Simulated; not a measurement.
Worked example: self-consistent single point of Ni (Fm-3m, 1 atom in the cell) in the unnamed code.

Method of the run: PBE (plane waves, PAW; the unnamed code).

```
Ni
1.0
    0.00000     1.75472     1.75472
    1.75472     0.00000     1.75472
    1.75472     1.75472     0.00000
Ni
1
Cartesian
  0.00000   0.00000   0.00000
```
Moments meant for the start (each program seeds them in its own way; μB, in the order of the atoms Ni): 1.0.

Reference input (self-consistent single point, DFT, PBE, plane waves, default PAW files): basis.ecutwfc = 420 eV; kpoints.mp_grid.grid = 16 16 16; hamiltonian.xc = pbe; hamiltonian.pseudopotentials = {kind: paw} (the program's default PAW files); magnetization.spin_polarized = true; scf.occupations.method = gaussian; scf.occupations.width = 0.1 eV. This run's input differs from it in these lines:

Input for the unnamed code:
```diff
@@ -10,3 +10,3 @@
 kpoints:
-  mp_grid: { grid: [16, 16, 16] }
+  mp_grid: { grid: [18, 18, 18] }
 hamiltonian:
@@ -17,3 +17,3 @@
 scf:
-  occupations: { method: gaussian, width: 0.1 }
+  occupations: { method: gaussian, width: 0.02 }
 output:
```

Output, abridged:

```
SCF iter   1: F=—  HF=-5839.007417 eV  |F-HF|=—  |Δ(HF+E_count)|=         —  Δρ=6.31e-2 (↑4.26e-2 ↓6.31e-2)  dr2=7.17e-1  dr2_m=1.52e-2  M=0.877 μB ∫|m|=0.938 μB  β_m=0.30  ethr=3.10e-3  ⟨swp⟩=5.9  Hψ=27318  notcnv=0
Mixer restart at iter 1: flushing history
all-band conjugate gradients solve this SCF's bands
preconditioner: auto → none
   [... lines left out ...]
SCF iter  11: F=—  HF=-5839.722382 eV  |F-HF|=—  |Δ(HF+E_count)|=   1.17e-7  Δρ=8.46e-6 (↑4.19e-6 ↓8.46e-6)  dr2=1.01e-8  dr2_m=4.73e-10  M=0.623 μB ∫|m|=0.715 μB  β_m=0.98  ethr=4.52e-10  ⟨swp⟩=1.6  Hψ=6738  notcnv=0  defer=273
SCF iter  12: F=-5839.722382 eV  HF=-5839.722382 eV  |F-HF|=1.36e-9  |Δ(HF+E_count)|=   1.59e-9  Δρ=3.02e-6 (↑2.11e-6 ↓3.02e-6)  dr2=1.67e-9  dr2_m=2.15e-11  M=0.623 μB ∫|m|=0.715 μB  ethr=5.60e-11  ⟨swp⟩=4.5  Hψ=19531  notcnv=0
SCF 1 converged in 12 iterations: F = -5839.722382 eV  dr2 = 1.67e-9
Magnetization: 0.6229 μB (9.3114 up, 8.6886 down)
Absolute magnetization: 0.7153 μB (∫|ρ↑−ρ↓|, with the PAW one-centre terms)
Spin contamination: 0.0068 ħ² per cell (⟨S²⟩ above its minimum at these occupations)
Per-site moments (μB) at R_I (Å): [(0.6618511748333278, 1.0236388891440185)]
Free energy (F): -5839.722382 eV
Internal energy: -5839.722155 eV  (E = F + TS)
E sigma→0 (E₀):  -5839.722269 eV
Entropy (-TS):   -0.000227 eV (-0.227 meV/atom)
Fermi energy:    18.351170 eV
--- Forces (eV/Å), atoms counted from 1 ---
  atom   1  Ni    -0.00000000     0.00000000     0.00000000
--- Stress (GPa, compression-positive) ---
        1.383649      -0.000000       0.000000
       -0.000000       1.383649       0.000000
        0.000000       0.000000       1.383649
  P = ⅓ Tr σ = 1.3836 GPa (13.836 kbar)
  The stress holds the Pulay correction. Without it, at fixed plane waves, as pw.x and ABINIT print it: P = 1.3241 GPa
```

The run converged in 12 iterations. Against the reference run the free energy rises by 2.2 meV/atom, the pressure hardly changes (1.34 to 1.38 GPa) and the size of the net moment hardly changes (0.60 to 0.62 μB/atom).

The starting cell has typed, rounded lattice constants, without a prior relaxation at this level. Its lattice was rescaled by up to half a per cent. With one magnetic atom in the cell only a parallel order is possible. The unnamed code's pressure includes its estimate of the finite-basis (Pulay) stress.
